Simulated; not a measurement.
Space group P4₂/mnm (No. 136); a = 8.843 Å, b = 8.843 Å, c = 4.684 Å, α = 90.00°, β = 90.00°, γ = 90.00°

```csv
atom,site,symmetry,x,y,z
Cu,8i,m..,0.1333,0.5380,0.0000
Cu,8i,m..,0.0667,0.2646,0.0000
Cu,8j,..m,0.3183,0.3183,0.2494
Cu,4g,m.2m,0.0986,0.0986,0.5000
Cu,2a,m.mm,0.0000,0.0000,0.0000
```

In the conventional cell, repeated periodically, the Cu atom at (0.0986, 0.0986, 0.5000) of the first cell is removed; no atom relaxes.

**Question.** Give the symmetry of the changed crystal and its independent sites.

**Answer.** Orthorhombic, point group mm2 (order 4, from 16), Pearson symbol oS58. Geometry alone; nothing is said of energy. Sites in one of the equivalent settings:

Space group Amm2 (No. 38); a = 4.684 Å, b = c = 12.506 Å, α = β = γ = 90.00°

| atom | site | symmetry | x | y | z |
|---|---|---|---|---|---|
| Cu | 4d | m.. | 0.0000 | 0.2976 | 0.1644 |
| Cu | 4d | m.. | 0.0000 | 0.2024 | 0.3356 |
| Cu | 4e | m.. | 0.5000 | 0.3356 | 0.2976 |
| Cu | 4e | m.. | 0.5000 | 0.1644 | 0.2024 |
| Cu | 4e | m.. | 0.5000 | 0.3344 | 0.0990 |
| Cu | 4e | m.. | 0.5000 | 0.1656 | 0.4010 |
| Cu | 4d | m.. | 0.0000 | 0.0990 | 0.1656 |
| Cu | 4d | m.. | 0.0000 | 0.4010 | 0.3344 |
| Cu | 8f | 1 | 0.2506 | 0.1817 | 0.0000 |
| Cu | 4c | .m. | 0.2494 | 0.0000 | 0.3183 |
| Cu | 4c | .m. | 0.2494 | 0.0000 | 0.6817 |
| Cu | 4d | m.. | 0.0000 | 0.4014 | 0.0000 |
| Cu | 2b | mm2 | 0.5000 | 0.5000 | 0.4014 |
| Cu | 2a | mm2 | 0.0000 | 0.0000 | 0.0000 |
| Cu | 2b | mm2 | 0.5000 | 0.0000 | 0.5000 |

Relaxed structure: PBE, not spin-polarised, no dispersion term. These elements were put into this structure type; it need not be a real phase. Worked out with spglib and pymatgen to 0.01 Å.
